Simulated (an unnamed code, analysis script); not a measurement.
# SrCo2As2: how near to magnetism, part 2 of 2

Wanted: E(M), the field that holds each moment, and the spin susceptibility of SrCo2As2.

unnamed code; PBE, PAW set soft_2.

So far. Step 4 (The non-magnetic reference): The free collinear run lies 68.9 meV below it. Step 6 (Total moment fixed at 0.333 μB): The energy is -16.5 meV from the state without spin, and the largest site carries 0.225 μB.

## (7) Total moment fixed at 0.667 μB

Level of this step: unnamed-code DFT, collinear, total moment fixed by two Fermi levels; PBE, PAW default (unnamed code).

Input file input.yaml:

```yaml
crystal:
  lattice:
    - [-1.9907572976, 1.9907572976, 5.7243631815]
    - [1.9907572976, -1.9907572976, 5.7243631815]
    - [1.9907572976, 1.9907572976, -5.7243631815]
  atoms:
    - { symbol: Sr, position: [0.0, 0.0, 0.0] }
    - { symbol: Co, position: [0.75, 0.25, 0.5], spin: 0.3335 }
    - { symbol: Co, position: [0.25, 0.75, 0.5], spin: 0.3335 }
    - { symbol: As, position: [0.35135471, 0.35135471, 0.0] }
    - { symbol: As, position: [0.64864529, 0.64864529, 0.0] }
magnetization:
  spin_polarized: true
  initial_magnetization: 0.667
  spin_locking: { lock_magnetization: hard }
kpoints:
  mp_grid: { grid: [14, 14, 14] }
hamiltonian:
  xc: pbe
scf:
  occupations: { method: fermi_dirac, width: 0.05 }
  max_iter: 120
  convergence: { dr2_threshold: 1.0e-08 }
basis:
  ecutwfc: 420.0
```

Started as:

```sh
dft run input.yaml --threads 1 --pin off --max-ram 2560MiB --backend cpu --events-out ev --progress --plain --runs-dir out
```

Numbers of over 12 decimals in the logs are rounded to 6 here.

What it wrote:

```text
[...]
Crystal: 5 atoms, lattice volume = 90.745 Å³
Basis set: ecut = 420 eV, 1807 PW (Γ), FFT grids on a1+a3, a2+a3, a3
Bands: 45, of which v1, the nominal top of the filled ones, is band 37 counted from 1 (36 counted from 0)
Symmetry: 16 space group operations
[...]
k-points: 244 of 2744
[...]
Starting moments: Σ|m| = 0.667 μB on 2 of 5 sites
[...]
Per-site moments (μB) at R_I (Å): [(-0.011755, 1.357015), (0.386262, 0.950506), (0.386262, 0.950506), (-0.00724791, 0.950506), (-0.00724791, 0.950506)]
Free energy (F): -23511.788446 eV
[...]
Internal energy: -23511.757585 eV  (E = F + TS)
E sigma→0 (E₀):  -23511.773016 eV
Entropy (-TS):   -0.030861 eV (-6.172 meV/atom)
Fermi energy:    13.049635 (↑ 12.966562, ↓ 13.132708) eV
[...]
[key lines of the parts left out:]
SCF converged after 15 iterations
Magnetization: 0.6670 μB (37.3335 up, 36.6665 down)
```

Wall time 3 min (1 thread of Arm Neoverse V1, shared host); peak memory 1.3 GiB.

The energy is -46.7 meV from the state without spin, and the largest site carries 0.386 μB.

## (8) Total moment fixed at 1.667 μB

input.yaml, the sections that differ from step 7:

```yaml
crystal:
  lattice:
    - [-1.9907572976, 1.9907572976, 5.7243631815]
    - [1.9907572976, -1.9907572976, 5.7243631815]
    - [1.9907572976, 1.9907572976, -5.7243631815]
  atoms:
    - { symbol: Sr, position: [0.0, 0.0, 0.0] }
    - { symbol: Co, position: [0.75, 0.25, 0.5], spin: 0.8335 }
    - { symbol: Co, position: [0.25, 0.75, 0.5], spin: 0.8335 }
    - { symbol: As, position: [0.35135471, 0.35135471, 0.0] }
    - { symbol: As, position: [0.64864529, 0.64864529, 0.0] }
magnetization:
  spin_polarized: true
  initial_magnetization: 1.667
  spin_locking: { lock_magnetization: hard }
# kpoints, hamiltonian, scf, basis: as in step 7
```

What it wrote:

```text
[...]
Crystal: 5 atoms, lattice volume = 90.745 Å³
Basis set: ecut = 420 eV, 1807 PW (Γ), FFT grids on a1+a3, a2+a3, a3
Bands: 46, of which v1, the nominal top of the filled ones, is band 37 counted from 1 (36 counted from 0)
Symmetry: 16 space group operations
[...]
k-points: 244 of 2744
[...]
Starting moments: Σ|m| = 1.667 μB on 2 of 5 sites
[...]
Per-site moments (μB) at R_I (Å): [(0.034643, 1.357015), (0.735892, 0.950506), (0.735892, 0.950506), (0.014991, 0.950506), (0.014991, 0.950506)]
Free energy (F): -23511.777776 eV
[...]
Internal energy: -23511.755411 eV  (E = F + TS)
E sigma→0 (E₀):  -23511.766594 eV
Entropy (-TS):   -0.022365 eV (-4.473 meV/atom)
Fermi energy:    12.972985 (↑ 13.104114, ↓ 12.841856) eV
[...]
[key lines of the parts left out:]
SCF converged after 14 iterations
Magnetization: 1.6670 μB (37.8335 up, 36.1665 down)
```

The job ended after 2.8 min (1 thread; peak memory 1.4 GiB).

The energy is -36.0 meV from the state without spin, and the largest site carries 0.736 μB.

## (9) Total moment fixed at 3 μB

input.yaml, the sections that differ from step 8:

```yaml
crystal:
  lattice:
    - [-1.9907572976, 1.9907572976, 5.7243631815]
    - [1.9907572976, -1.9907572976, 5.7243631815]
    - [1.9907572976, 1.9907572976, -5.7243631815]
  atoms:
    - { symbol: Sr, position: [0.0, 0.0, 0.0] }
    - { symbol: Co, position: [0.75, 0.25, 0.5], spin: 1.5 }
    - { symbol: Co, position: [0.25, 0.75, 0.5], spin: 1.5 }
    - { symbol: As, position: [0.35135471, 0.35135471, 0.0] }
    - { symbol: As, position: [0.64864529, 0.64864529, 0.0] }
magnetization:
  spin_polarized: true
  initial_magnetization: 3.0
  spin_locking: { lock_magnetization: hard }
# kpoints, hamiltonian, scf, basis: as in step 8
```

What it wrote:

```text
[...]
Crystal: 5 atoms, lattice volume = 90.745 Å³
Basis set: ecut = 420 eV, 1807 PW (Γ), FFT grids on a1+a3, a2+a3, a3
Bands: 47, of which v1, the nominal top of the filled ones, is band 37 counted from 1 (36 counted from 0)
Symmetry: 16 space group operations
[...]
k-points: 244 of 2744
[...]
Starting moments: Σ|m| = 3 μB on 2 of 5 sites
[...]
Per-site moments (μB) at R_I (Å): [(0.078313, 1.357015), (1.204150, 0.950506), (1.204150, 0.950506), (0.055853, 0.950506), (0.055853, 0.950506)]
Free energy (F): -23511.412660 eV
[...]
Internal energy: -23511.378630 eV  (E = F + TS)
E sigma→0 (E₀):  -23511.395645 eV
Entropy (-TS):   -0.034030 eV (-6.806 meV/atom)
Fermi energy:    12.896419 (↑ 13.289116, ↓ 12.503723) eV
[...]
[key lines of the parts left out:]
SCF converged after 14 iterations
Magnetization: 3.0000 μB (38.5000 up, 35.5000 down)
```

It took 2.9 min on 1 thread; peak memory 1.4 GiB.

The energy is 329 meV from the state without spin, and the largest site carries 1.20 μB.

The other 5 runs of this kind were made alike; their results stand in the table below.

## (10) No field, tight threshold

A field gives a second route to the same curve. A thousand tesla shift each spin by 58 meV, and the threshold is tightened so that small induced moments are resolved.

Input file input.yaml:

```yaml
crystal:
  lattice:
    - [-1.9907572976, 1.9907572976, 5.7243631815]
    - [1.9907572976, -1.9907572976, 5.7243631815]
    - [1.9907572976, 1.9907572976, -5.7243631815]
  atoms:
    - { symbol: Sr, position: [0.0, 0.0, 0.0] }
    - { symbol: Co, position: [0.75, 0.25, 0.5], spin: 0.56 }
    - { symbol: Co, position: [0.25, 0.75, 0.5], spin: 0.56 }
    - { symbol: As, position: [0.35135471, 0.35135471, 0.0] }
    - { symbol: As, position: [0.64864529, 0.64864529, 0.0] }
magnetization:
  spin_polarized: true
kpoints:
  mp_grid: { grid: [14, 14, 14] }
hamiltonian:
  xc: pbe
scf:
  occupations: { method: fermi_dirac, width: 0.05 }
  max_iter: 120
  convergence: { dr2_threshold: 1.0e-10 }
basis:
  ecutwfc: 420.0
```

What it wrote:

```text
[...]
Crystal: 5 atoms, lattice volume = 90.745 Å³
Basis set: ecut = 420 eV, 1807 PW (Γ), FFT grids on a1+a3, a2+a3, a3
Bands: 46, of which v1, the nominal top of the filled ones, is band 37 counted from 1 (36 counted from 0)
Symmetry: 16 space group operations
[...]
k-points: 244 of 2744
[...]
Starting moments: Σ|m| = 1.12 μB on 2 of 5 sites
[...]
Absolute magnetization: 1.2608 μB (∫|ρ↑−ρ↓|, with the PAW one-centre terms)
[...]
Per-site moments (μB) at R_I (Å): [(0.011447, 1.357015), (0.560949, 0.950506), (0.560949, 0.950506), (0.00188868, 0.950506), (0.00188868, 0.950506)]
Free energy (F): -23511.810641 eV
[...]
Internal energy: -23511.785725 eV  (E = F + TS)
E sigma→0 (E₀):  -23511.798183 eV
Entropy (-TS):   -0.024916 eV (-4.983 meV/atom)
Fermi energy:    13.024379 eV
[...]
[key lines of the parts left out:]
SCF converged after 17 iterations
Magnetization: 1.1539 μB (37.5769 up, 36.4231 down)
```

The job ended after 3.2 min (1 thread; peak memory 1.4 GiB).

The net moment is 1.15 μB a cell.

## (11) Field of 1500 T

Edit input.yaml of step 10 so:

```diff
@@ -13,2 +13,3 @@
   spin_polarized: true
+  magnetic_field: 1500.0
 kpoints:
```

What it wrote:

```text
[...]
Crystal: 5 atoms, lattice volume = 90.745 Å³
Basis set: ecut = 420 eV, 1807 PW (Γ), FFT grids on a1+a3, a2+a3, a3
Bands: 46, of which v1, the nominal top of the filled ones, is band 37 counted from 1 (36 counted from 0)
Symmetry: 16 space group operations
[...]
k-points: 244 of 2744
[...]
Starting moments: Σ|m| = 1.12 μB on 2 of 5 sites
[...]
Absolute magnetization: 1.5941 μB (∫|ρ↑−ρ↓|, with the PAW one-centre terms)
[...]
Per-site moments (μB) at R_I (Å): [(0.027939, 1.357015), (0.678090, 0.950506), (0.678090, 0.950506), (0.010164, 0.950506), (0.010164, 0.950506)]
Free energy (F): -23511.926250 eV
[...]
Internal energy: -23511.903804 eV  (E = F + TS)
E sigma→0 (E₀):  -23511.915027 eV
Entropy (-TS):   -0.022446 eV (-4.489 meV/atom)
Fermi energy:    12.990134 eV
[...]
[key lines of the parts left out:]
SCF converged after 15 iterations
Magnetization: 1.4987 μB (37.7494 up, 36.2506 down)
```

The job ended after 2.9 min (1 thread; peak memory 1.3 GiB).

The net moment is 1.50 μB a cell.

2 more runs differ from these in the same keys alone and are tabled below.

## (12) Another try

A test of how the program answers to a changed input.

Input file input.yaml:

```yaml
crystal:
  lattice:
    - [-1.9907572976, 1.9907572976, 5.7243631815]
    - [1.9907572976, -1.9907572976, 5.7243631815]
    - [1.9907572976, 1.9907572976, -5.7243631815]
  atoms:
    - { symbol: Sr, position: [0.0, 0.0, 0.0] }
    - { symbol: Co, position: [0.75, 0.25, 0.5], spin: 0.8335 }
    - { symbol: Co, position: [0.25, 0.75, 0.5], spin: 0.8335 }
    - { symbol: As, position: [0.35135471, 0.35135471, 0.0] }
    - { symbol: As, position: [0.64864529, 0.64864529, 0.0] }
magnetization:
  spin_polarized: true
  initial_magnetization: 1.667
  spin_locking: { lock_magnetization: hard }
  spin_spiral: { q: [0.25, 0, 0] }
kpoints:
  mp_grid: { grid: [14, 14, 14] }
hamiltonian:
  xc: pbe
scf:
  occupations: { method: fermi_dirac, width: 0.05 }
  max_iter: 100
  convergence: { dr2_threshold: 1.0e-08 }
basis:
  ecutwfc: 420.0
```

Started as:

```sh
dft run input.yaml --threads 2 --pin off --max-ram 5120MiB --backend cpu --events-out ev --progress --plain --runs-dir out
```

What it wrote:

```text
Error: inconsistent input (magnetization.spin_spiral, magnetization.noncollinear): requires noncollinear: true — a spiral's moments turn, which one axis of spin cannot hold; set noncollinear: true in the place of spin_polarized
```

Elapsed: 0.02 s, on 2 threads; peak memory 0.031 GiB.

The run ended with an error.

The program's message: “Error: inconsistent input (magnetization.spin_spiral, magnetization.noncollinear): requires noncollinear: true — a spiral's moments turn, which one axis of spin cannot hold; set noncollinear: true in …”

The change that led to it: magnetization = {"spin_spiral": {"q": [0.25, 0, 0]}}.

## (13) Other settings

A test of how the program answers to a changed input.

Edit input.yaml of step 12 so:

```diff
@@ -15,3 +15,2 @@
   spin_locking: { lock_magnetization: hard }
-  spin_spiral: { q: [0.25, 0, 0] }
 kpoints:
@@ -21,5 +20,6 @@
 scf:
-  occupations: { method: fermi_dirac, width: 0.05 }
-  max_iter: 100
+  occupations: { method: fermi_dirac, width: 0.2 }
+  max_iter: 120
   convergence: { dr2_threshold: 1.0e-08 }
+  algorithm: direct_min
 basis:
```

What it wrote:

```text
basis.fft_grid_basis auto: the FFT boxes are laid along the combinations [[1, 0, 1], [0, 1, 1], [0, 0, 1]] of the cell's own vectors, 3.982, 3.982 and 6.379 Å long. The dense box has 27×27×45 points. Along the cell's own vectors, as sized, it would have 45×45×45, 2.78 times as many. Of the 16 symmetry operations that the crystal satisfies within crystal.symmetry.tolerance (time reversal apart; of a slab, those that k [...]
band count auto-derived: 48 (N_el = 74.0; filled up to band 38; 46 by the electrons, moments and atoms)
Engine: dft, aarch64-unknown-linux-gnu
Pseudopotentials: kind: paw
Pseudopotential: Sr, paw, valence charge 10, recommended cutoff 420 eV (normal), Sr.paw
Pseudopotential: Co, paw, valence charge 17, recommended cutoff 420 eV (normal), Co.paw
Pseudopotential: As, paw, valence charge 15, recommended cutoff 420 eV (normal), As.paw
Functional definition: PBE
  parameter kappa = 0.804
  parameter beta = 0.066725
  exchange = pbe_x(kappa = kappa, mu = beta*pi^2/3)
  correlation = pbe_c(beta = beta)
Error: memory limit exceeded: the `scf loop` phase needs 5.85 GiB against the run's memory maximum of 5.00 GiB; largest carriers: free-energy minimisation 4.56 GiB, wavefunctions 0.62 GiB, unmodelled-tail allowance 0.30 GiB, open shells' solve in a pass 0.10 GiB, open shells' way back 0.10 GiB; these 48 bands are the automatic count; the count by the electrons, moments and atoms is 46; an scf.n_extra_bands on which a [...]
with nothing else changed it takes a maximum of at least 5.86 GiB, with nothing to spare, and 6.44 GiB leaves up to a tenth: --max-ram 6.44GiB where that set the maximum, else more of the term that did, and with no share typed, where 6.44 GiB is over 0.88 of the host's memory or its container's limit, a share of 0.88 or more that holds the maximum too (--max-ram-frac F), where one does; The budget is ten elevenths of [...]
```

Elapsed: 0.44 s, on 2 threads; peak memory 0.2 GiB.

Against the run that it repeats: scf.algorithm to "direct_min"; scf.occupations.width to 0.2.

The run ended with an error.

The program's message: “Error: memory limit exceeded: the `scf loop` phase needs 5.85 GiB against the run's memory maximum of 5.00 GiB; largest carriers: free-energy minimisation 4.56 GiB, wavefunctions 0.62 GiB, unmodelled- …”

## (14) E(M) and M(B)

Table of energy less the state without spin by total moment:

| total moment (μB/cell) | energy less the state without spin (meV/cell) |
| --- | --- |
| 0.00 | 0 |
| 0.33 | -16.5 |
| 0.67 | -46.7 |
| 1.00 | -66.4 |
| 1.33 | -65.1 |
| 1.67 | -36.0 |
| 2.00 | 21.7 |
| 2.33 | 105 |
| 2.67 | 208 |
| 3.00 | 329 |

The field that holds a moment is half the difference of the two Fermi levels over μB.

The field that holds the moment by total moment:

| total moment (μB/cell) | field that holds the moment (T) |
| --- | --- |
| 0.33 | -1471 |
| 0.67 | -1435 |
| 1.00 | -538 |
| 1.33 | 746 |
| 1.67 | 2265 |
| 2.00 | 3693 |
| 2.33 | 4868 |
| 2.67 | 5801 |
| 3.00 | 6784 |

Site moments:

| total (μB) | Sr no. 1 (μB) | Co no. 2 (μB) | Co no. 3 (μB) | As no. 4 (μB) | As no. 5 (μB) |
| --- | --- | --- | --- | --- | --- |
| 0.333 | -0.0157 | 0.2245 | 0.2245 | -0.0075 | -0.0075 |
| 0.667 | -0.0118 | 0.3863 | 0.3863 | -0.0072 | -0.0072 |
| 1 | 0.0034 | 0.5084 | 0.5084 | -0.0014 | -0.0014 |
| 1.333 | 0.0205 | 0.6217 | 0.6217 | 0.0059 | 0.0059 |
| 1.667 | 0.0346 | 0.7359 | 0.7359 | 0.015 | 0.015 |
| 2 | 0.0464 | 0.8531 | 0.8531 | 0.0245 | 0.0245 |
| 2.333 | 0.0568 | 0.9721 | 0.9721 | 0.034 | 0.034 |
| 2.667 | 0.0674 | 1.09 | 1.09 | 0.0443 | 0.0443 |
| 3 | 0.0783 | 1.204 | 1.204 | 0.0559 | 0.0559 |

Total moment against field:

| field (T) | total moment (μB/cell) |
| --- | --- |
| 0 | 1.15 |
| 300 | 1.23 |
| 600 | 1.30 |
| 1500 | 1.50 |

Three Landau terms miss the curve as a whole or at its small-moment end, and no Stoner analysis is made here.

## (15) Summary of results

| Property | Result |
| --- | --- |
| state of the free run | ferromagnetic |
| net moment of the free run | 1.15 μB |
| energy of the free run from the state without spin | -68.9 meV a cell |
| lowest of the fixed moments tried | M = 1 μB, -66.4 meV |
| dM/dB between 0 and 300 T | 0.253 μB a cell per 1000 T |

In words: At this level the system is magnetic: the free run keeps 0.561 μB on the largest site. No other order was typed. Semilocal functionals tend to overstate moments this weak, since they lack spin fluctuations. The free run, at 1.15 μB, lies 68.9 meV under the state without spin and so below every fixed moment tried: the minimum falls between two of them. Among the fixed moments, E(M) falls 66.4 meV below the state without spin and is lowest near 1 μB on this grid. The field acts on spins alone. The 13 fixed-moment and field runs took 38 min of wall time, added up. Energies are free energies at a smearing of 0.05 eV, and with partly filled levels differences shift, at times strongly, as the smearing goes to zero.

[Logs and program files are shortened in this print: banners, set-up blocks, solver, clock and traceback lines can be left out without a mark of their own.]

[Logs are printed without paths, hosts, clocks, repeated set-up lines and the standing remarks that a program may print on its own settings, such as how far it seeks lower states.]

[Hosts, paths, dates, database ids (printed as entryN), source tags and the programs' standing remarks are cut or masked in the printed files.]
